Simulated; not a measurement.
Reaction: C3H8O (propan-2-ol, SMILES CC(O)C) → C3H8O (SMILES CCCO)
Each species at its own B3LYP-D3(BJ)/def2-TZVP minimum, one conformer.

Total energies in hartree. Open shells are spin-unrestricted; no spin-orbit coupling. Cores are frozen in correlated methods. No relativity.

| species | HF/cc-pVTZ | CCSD(T)/cc-pVTZ | HF/cc-pVQZ | CCSD(T)/cc-pVQZ | CCSD(T)/cc-pVDZ | CCSDT(Q)/cc-pVDZ |
|---|---|---|---|---|---|---|
| 1: C3H8O (propan-2-ol, SMILES CC(C)O) | -193.19479 | -194.04098 | -193.20884 | -194.10209 | -193.82752 | -193.82962 |
| 2: C3H8O (SMILES CCCO) | -193.19017 | -194.03478 | -193.20431 | -194.09592 | -193.82103 | -193.82313 |

**Question.** Work out the isomerisation energy (electronic) in kcal/mol: take Hartree-Fock from cc-pVQZ, extrapolate the CCSD(T) correlation energy as X^-3 (X = 3, 4), and add CCSDT(Q) - CCSD(T) in cc-pVDZ. 1 hartree = 627.51 kcal/mol.

**Answer.** 
Species 1: correlation (64·(-0.89325) - 27·(-0.84619))/37 = -0.92759; step -0.00210; E1 = -193.20884 + (-0.92759) + (-0.00210) = -194.13853
Species 2: correlation (64·(-0.89161) - 27·(-0.84461))/37 = -0.92591; step -0.00210; E2 = -193.20431 + (-0.92591) + (-0.00210) = -194.13232
-1·E1 +1·E2 = 0.00621 hartree = 3.9 kcal/mol.
